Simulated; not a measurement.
# λ, α²F and ρ(T) of ScAlB in the AlB2 type, part 4 of 4

Question: is the lattice of ScAlB in the AlB2 type stable, and if so, what are its coupling constant and resistivity?

DFT PBEsol, scalar-relativistic, plane waves, PAW; PAW set soft_1.

So far, coupling constant λ: step 7 (resistivity: q 3×3×2, k 9×9×6, scattering 12×12×8) 0.414; step 8 (scattering mesh 18×18×16) 0.484; step 9 (k-mesh 9×9×9, scattering mesh 12×12×12, q mesh 3×3×3) 0.461. Also resistivity at 300 K (μΩ cm): step 7 24.6; step 8 22; step 9 27.0. The relaxed cell has a = 3.647, c = 3.684 Å (conventional setting).

The structure was built from a prototype and need not be the compound's stable phase.

**10. All levels side by side**

Times are for 4 threads of AMD EPYC 7B13 (Zen 3), shared host. The series side by side:

```csv
no.,run,"resistivity at 300 K (μΩ cm, mean of the axes)",coupling constant λ,log mean phonon energy ħω_log (meV),time,memory (GiB)
1,"q 3×3×2, k 9×9×6, scattering 12×12×8",24.6,0.4143,24.56,93 s,0.74
2,"q 3×3×2, k 9×9×6, scattering 18×18×16",22,0.4838,24.65,2.2 min,1.3
3,"q 3×3×3, k 9×9×9, scattering 12×12×12",27.04,0.4609,22.22,4.3 min,3.2
```

The runs together, line α²F. The Eliashberg function α²F, α²F by phonon energy; read off at these points:

```
phonon energy (meV)  q 3×3×2, k 9×9×6, scattering 12×12×8  q 3×3×2, k 9×9×6, scattering 18×18×16  q 3×3×3, k 9×9×9, scattering 12×12×12
               2.50                                     0                                      0                                      0
               5.00                                1.3e-4                                 4.3e-4                                 4.6e-4
               7.50                               0.00118                                0.00159                                0.00324
              10.00                                0.0179                                 0.0240                                 0.0495
              12.50                                0.0896                                 0.0788                                  0.174
              15.00                                 0.120                                  0.158                                 0.0979
              15.39                                 0.121                                  0.168                                 0.0987
              17.50                                0.0892                                 0.0976                                  0.145
              20.00                                 0.166                                  0.245                                  0.222
              21.94                                 0.313                                  0.478                                  0.181
              22.50                                 0.300                                  0.396                                  0.171
              24.55                                 0.318                                  0.309                                  0.208
              25.00                                 0.298                                  0.282                                  0.226
              27.50                                 0.127                                  0.143                                  0.126
              30.00                                 0.117                                  0.130                                  0.122
              32.50                                0.0520                                 0.0785                                 0.0386
              35.00                                0.0844                                  0.103                                 0.0883
              36.34                                 0.222                                  0.230                                  0.501
              37.50                                 0.445                                  0.457                                  0.269
              40.00                                0.0721                                 0.0743                                 0.0646
              42.50                                0.0322                                 0.0379                                 0.0303
              45.00                                0.0154                                 0.0202                                 0.0137
              47.50                                0.0134                                 0.0210                                 0.0126
              50.00                                0.0178                                 0.0244                                 0.0186
              52.50                                0.0238                                 0.0372                                 0.0126
              55.00                                     0                                 5.0e-5                                 8.7e-5
              57.50                                     0                                      0                                      0
              60.00                                     0                                      0                                      0
              62.50                                     0                                      0                                      0
              65.00                                     0                                      0                                      0
              67.50                                     0                                      0                                      0
              70.00                                     0                                      0                                      0
              72.50                                0.0168                                 0.0164                                 0.0199
              75.00                                0.0531                                 0.0502                                 0.0613
              77.50                                 0.102                                  0.109                                  0.107
              80.00                                 0.225                                  0.314                                  0.159
              82.50                                0.0904                                 0.0912                                 0.0950
```

**11. Outcome**

```
run                                             : PBEsol, q 3×3×3, k 9×9×9, scattering 12×12×12
coupling constant λ                             : 0.461
log mean phonon energy ħω_log                   : 22.2 meV
states at the Fermi level                       : 0.541 states/eV/spin/cell
resistivity at 300 K                            : 21.6, 21.6, 38.0 μΩ cm (xx, yy, zz)
Drude plasma energy                             : 4.77, 4.77, 4.04 eV (xx, yy, zz)
resistivity times mean free path                : 12.4, 12.4, 16.6 × 10⁻¹⁶ Ω m² (xx, yy, zz)
change between its two finest scattering meshes : λ 2 %, resistivity at 300 K 72 %
time of that run                                : 4.3 min
```

On the last rung that gave a resistivity at the base settings (q 3×3×3, k 9×9×9, scattering 12×12×12), ScAlB in the AlB2 type has λ = 0.46 and a phonon-limited resistivity of 27.0 μΩ cm at 300 K. Across the runs of step 10 the resistivity at 300 K runs from 22 μΩ cm, mean of the axes (q 3×3×2, k 9×9×6, scattering 18×18×16) to 27.0 μΩ cm, mean of the axes (q 3×3×3, k 9×9×9, scattering 12×12×12), while the wall time spans a factor of 2.8. The coupling is moderate (λ = 0.46), so phonons raise the electrons' mass at the Fermi surface by about 46 %. The imaginary mode of the coarsest meshes is gone at the same wavevector on the finer ones. Values of ρ(T) under 50 K rest on the softest modes, mostly interpolated ones, and are the least sure of the table. The high-temperature form ρ = 2π k_B T λ_tr/(ħ ε₀ ω_p²) gives 23.1 μΩ cm along x at 300 K, against 21.6 from the Boltzmann equation. Conduction is anisotropic: the resistivity differs by a factor of 1.8 between the axes. By their share in the modes' patterns, Sc atoms take 46 % of λ. The three lowest branches give 63 % of λ. By the run's own test, which takes the component that moves most, the resistivity at 300 K moves by 72 % between its two finest scattering meshes, so it is not converged. In the run quoted no mode is imaginary at the wavevectors of the 3×3×3 mesh; another run of the session found or stopped at an imaginary mode. Only scattering by harmonic phonons counts; impurities, grain boundaries and thermal expansion are left out. The phonon runs are not spin-polarised. The PAW files were made for PBE; under other functionals the run regenerates their frozen core. The structure was built by hand as an ordered model, and its stability against other phases was not tested.

[Logs are printed without paths, hosts, clocks, repeated set-up lines and the standing remarks that a program may print on its own settings, such as how far it seeks lower states.]

[Hosts, paths, dates, database ids (printed as entryN), source tags and the programs' standing remarks are cut or masked in the printed files.]
